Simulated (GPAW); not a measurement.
```
CELL_PARAMETERS angstrom
      7.28074     0.00000     0.00000
      0.00000     4.66211     0.00000
     -0.03196     0.00000     8.10929
ATOMIC_POSITIONS crystal
  Sr 0.00132 0.00308 0.99831
  Ca 0.00124 0.50009 0.49820
  I  0.23815 0.99865 0.34718
  I  0.76100 0.00304 0.65275
  I  0.24960 0.50046 0.82449
  I  0.74868 0.49467 0.17907
```

Method of the run: LDA (Perdew-Wang 92), GPAW PAW datasets LDA (gpaw-data 1.0.1) (plane waves; GPAW).

The set-up and first iterations of a GPAW log for SrCaI₄ (P1, 6 atoms in the cell):

```
Input parameters:
  convergence: {bands: -4,
                density: 1e-05,
                energy: 1e-05}
  kpts: {gamma: True,
         size: (2, 3, 2)}
  maxiter: 150
  mode: {ecut: 600.0,
         name: pw}
  nbands: -6
  occupations: {fixmagmom: False,
                name: fermi-dirac,
                width: 0.0}
  symmetry: {symmorphic: False,
             tolerance: 0.0005}

species:
  Sr:
    name: Strontium
    Z: 38.0
    valence: 10
    core: 28
    charge: 0.0
    file: Sr.LDA.gz

    # Using partial waves for Sr as LCAO basis

  Ca:
    name: Calcium
    Z: 20.0
    valence: 10
    core: 10
    charge: 0.0
    file: Ca.LDA.gz

    # Using partial waves for Ca as LCAO basis

  I:
    name: Iodine
    Z: 53.0
    valence: 7
    core: 46
    charge: 0.0
    file: I.LDA.gz

    # Using partial waves for I as LCAO basis

Reference energy: -878397.088833  # eV

Spin-paired calculation

Convergence criteria:
   [... lines left out ...]
  Method: separate
  Backend: pulay
  Linear mixing parameter: 0.05
  old densities: 5
  Damping of long wavelength oscillations: 50

Hamiltonian:
  XC and Coulomb potentials evaluated on a 84*54*96 grid
  External potential:
    NoExternalPotential

Number of atoms: 6
Number of atomic orbitals: 26
Number of bands in calculation: 30
Number of valence electrons: 48
Bands to converge: 26

Density initialized from atomic densities
  26 bands from LCAO basis set
  4 bands from random numbers

Atomic positions and initial magnetic moments

Positions:
   0 Sr     0.009679    0.014378   -0.013713    ( 0.0000,  0.0000,  0.0000)
   1 Ca    -0.006871    2.331484    4.040031    ( 0.0000,  0.0000,  0.0000)
   2 I      1.722835   -0.006289    2.815415    ( 0.0000,  0.0000,  0.0000)
   3 I      5.519783    0.014191    5.293345    ( 0.0000,  0.0000,  0.0000)
   4 I      1.790953    2.333204    6.685994    ( 0.0000,  0.0000,  0.0000)
   5 I      5.445214    2.306197    1.452138    ( 0.0000,  0.0000,  0.0000)

Unit cell:
           periodic     x           y           z      points  spacing
  1. axis:    yes    7.280740    0.000000    0.000000    42     0.1733
  2. axis:    yes    0.000000    4.662110    0.000000    27     0.1727
  3. axis:    yes   -0.031958    0.000000    8.109287    48     0.1689

  Lengths:   7.280740   4.662110   8.109350
  Angles:   90.000000  90.225797  90.000000

Effective grid spacing dv^(1/3) = 0.1716
     iter     time        total  log10-change:
                         energy   eigst   dens
iter:   1 --:--:--   -21.875795   +0.13
iter:   2 --:--:--   -22.081063   -0.27  -1.34
iter:   3 --:--:--   -22.103562   -0.68  -1.38
iter:   4 --:--:--   -22.119694   -1.01  -1.43
iter:   5 --:--:--   -22.122279   -1.31  -1.89
iter:   6 --:--:--   -22.113994   -1.52  -1.92
iter:   7 --:--:--   -22.096640   -1.67  -2.14
iter:   8 --:--:--   -22.098045   -1.71  -2.58
iter:   9 --:--:--   -22.095613   -2.07  -2.52
iter:  10 --:--:--   -22.095516   -2.26  -2.91
iter:  11 --:--:--   -22.095388c  -2.43  -3.08
iter:  12 --:--:--   -22.095357c  -2.64  -3.44
iter:  13 --:--:--   -22.095357c  -2.79  -3.69
iter:  14 --:--:--   -22.095349c  -2.95  -3.72
iter:  15 --:--:--   -22.095348c  -3.21  -3.90
```

**Question.** Will this run converge, and how will it end?

**Answer.** The run converged in 39 iterations. Its thresholds were met; that alone does not show that basis and mesh suffice. It ends on: free energy E − TS (from the program's reference atoms) -22.0953 eV; top of the valence band (on the code's own zero) 0.90 eV; gap on the k-point mesh 3.54 eV; pressure -1.82 GPa; largest force (vector length) 0.320 eV/Å. The log goes on:

```
   [... 4 lines left out ...]
iter:  20 --:--:--   -22.095348c  -4.06  -4.20
iter:  21 --:--:--   -22.095348c  -4.17  -4.28
iter:  22 --:--:--   -22.095348c  -4.46  -4.66
iter:  23 --:--:--   -22.095348c  -4.66  -4.88
iter:  24 --:--:--   -22.095348c  -4.81  -5.04c
iter:  25 --:--:--   -22.095348c  -4.91  -5.11c
iter:  26 --:--:--   -22.095348c  -5.12  -5.52c
iter:  27 --:--:--   -22.095348c  -5.36  -5.65c
iter:  28 --:--:--   -22.095348c  -5.42  -5.68c
   [... 6 lines left out ...]
iter:  35 --:--:--   -22.095348c  -6.74  -6.51c
iter:  36 --:--:--   -22.095348c  -6.96  -6.56c
iter:  37 --:--:--   -22.095348c  -7.24  -7.04c
iter:  38 --:--:--   -22.095348c  -7.32  -7.08c
iter:  39 --:--:--   -22.095348c  -7.66c -7.10c
Converged after 39 iterations.

Dipole moment: (-0.892810, -0.763053, 0.846581) |e|*Ang

Energy contributions relative to reference atoms: (reference = -878397.088833)

Kinetic:        +20.392491
Potential:      -19.216145
External:        +0.000000
XC:             -22.479629
Entropy (-ST):   +0.000000
Local:           -0.792064
SIC:             +0.000000
--------------------------
Free energy:    -22.095348
Extrapolated:   -22.095348

Showing only first 2 kpts
 Kpt  Band  Eigenvalues  Occupancy
  0    22      0.68683    2.00000
  0    23      0.89587    2.00000
  0    24      4.43469    0.00000
  0    25      4.71104    0.00000

  1    22      0.58999    2.00000
  1    23      0.69243    2.00000
  1    24      4.75361    0.00000
  1    25      4.94982    0.00000

Fermi level: 2.66528

Gap: 3.539 eV
Transition (v -> c):
  (s=0, k=0, n=23, [0.00, 0.00, 0.00]) -> (s=0, k=0, n=24, [0.00, 0.00, 0.00])
No difference between direct/indirect transitions
Energy (eV): -22.095348

Forces in eV/Ang:
  0 Sr   -0.07741   -0.05818    0.05506
  1 Ca   -0.04872    0.00315    0.04184
  2 I    -0.17117    0.00873   -0.02769
  3 I     0.22637   -0.02020    0.00634
  4 I    -0.24471    0.01353   -0.06884
  5 I     0.31564    0.05297   -0.00669

Stress tensor:
     0.010746     0.000081     0.000553
     0.000081     0.011068    -0.000007
     0.000553    -0.000007     0.012339
Stress (GPa, Voigt): [ 1.7217e+00  1.7734e+00  1.9769e+00 -1.2000e-03  8.8500e-02  1.3000e-02]
```

For comparison: a first run (DFT PBEsol, plane waves, GPAW PAW datasets PBEsol (made by gpaw-setup)) was changed to give this one (xc: PBEsol → LDA; potentials: GPAW PAW datasets LDA (gpaw-data 1.0.1)), and from it to this one the pressure goes from -0.81 to -1.82 GPa, the largest force goes from 0.225 to 0.320 eV/Å and the gap on the mesh goes from 3.661 to 3.539 eV.

The starting cell comes from a database of computed structures (which also holds hypothetical and non-ambient phases and stackings), without a prior relaxation at this level. Its atoms were displaced at random from the sites of space group no. 10. Spin-orbit coupling is off.

The run was DFT LDA (Perdew-Wang 92), plane waves, GPAW PAW datasets LDA (gpaw-data 1.0.1). Main settings of its input:

| key | value |
|---|---|
| mode | pw |
| ecut | 600 eV |
| xc | LDA |
| kpts | 2 3 2 |
| mesh shift (steps) | 0 0 0 |
| occupations.name | fermi-dirac |
| occupations.width | 0 eV |
| nbands | -6 |
| convergence.density | 1e-05 e/electron |
| convergence.energy | 1e-05 eV/electron |
| convergence.bands | -4 |
| symmetry.symmorphic | false |
